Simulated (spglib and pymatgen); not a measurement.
```
CELL_PARAMETERS angstrom
      0.00000     4.20155     4.20155
      4.20155     0.00000     4.20155
      4.20155     4.20155     0.00000
ATOMIC_POSITIONS crystal
  Na 0.25000 0.25000 0.25000
  Ba 0.75000 0.75000 0.75000
  Dy 0.00000 0.00000 0.00000
  W  0.50000 0.50000 0.50000
  O  0.73278 0.26722 0.26722
  O  0.73278 0.73278 0.26722
  O  0.26722 0.73278 0.73278
  O  0.26722 0.26722 0.73278
  O  0.26722 0.73278 0.26722
  O  0.73278 0.26722 0.73278
```

Question: Compute the reciprocal basis b1, b2, b3 (a_i·b_j = 2π δ_ij).

Answer: rows in 1/Å:
```
-0.7477   0.7477   0.7477
 0.7477  -0.7477   0.7477
 0.7477   0.7477  -0.7477
```

Zone volume 1.672 Å⁻³.

Question: How many irreducible k-points remain of a Γ-centred 9×9×9 mesh, with time reversal?

Answer: 35 of 729.

Structure: Materials Project mp-1520399, relaxed with DFT. Analysis: spglib and pymatgen, 0.01 Å.
